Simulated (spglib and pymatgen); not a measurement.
A powder of Cs₄Sn₂Au₇ is trigonal.

Simulated powder pattern, Cu Kα, λ = 1.54184 Å (kinematic, ideal powder, no thermal factors, no anomalous dispersion; the 18 strongest lines at most, above 1 %, up to 2θ = 90°):

| 2θ (°) | I/Imax (%) |
|---|---|
| 15.06 | 31 |
| 15.93 | 72 |
| 17.92 | 35 |
| 25.71 | 56 |
| 28.27 | 91 |
| 30.38 | 71 |
| 31.52 | 78 |
| 32.17 | 100 |
| 37.64 | 26 |
| 39.85 | 22 |
| 42.66 | 38 |
| 45.33 | 32 |
| 46.29 | 31 |
| 49.11 | 41 |
| 50.63 | 24 |
| 52.83 | 43 |
| 53.57 | 30 |
| 58.47 | 30 |

Question: Index the lines and give the lattice centring and cell parameters.

Answer: Centring R, a = b = 6.931 Å, c = 29.695 Å, α = β = 90.00°, γ = 120.00°. Lines: 15.06° (1 0 -1 1), 15.93° (0 1 -1 2), 17.92° (0006), 25.71° (1 1 -2 0), 28.27° (0 1 -1 8), 30.38° (2 0 -2 2), 31.52° (1 1 -2 6), 32.17° (0 2 -2 4), 37.64° (1 1 -2 9), 39.85° (2 1 -3 1), 42.66° (1 2 -3 5), 45.33° (2 1 -3 7)+(3 0 -3 0), 46.29° (0 3 -3 3)+(3 0 -3 3), 49.11° (0 3 -3 6)+(3 0 -3 6), 50.63° (2 1 -3 10), 52.83° (2 2 -4 0), 53.57° (3 0 -3 9)+(0 3 -3 9), 58.47° (0 2 -2 16). The structure behind the pattern has space group R-3m, hexagonal axes (No. 166); the lines alone need not fix it.

Coordinates from mp-510696 of the Materials Project (computed, not measured). Worked out with spglib and pymatgen to 0.01 Å.
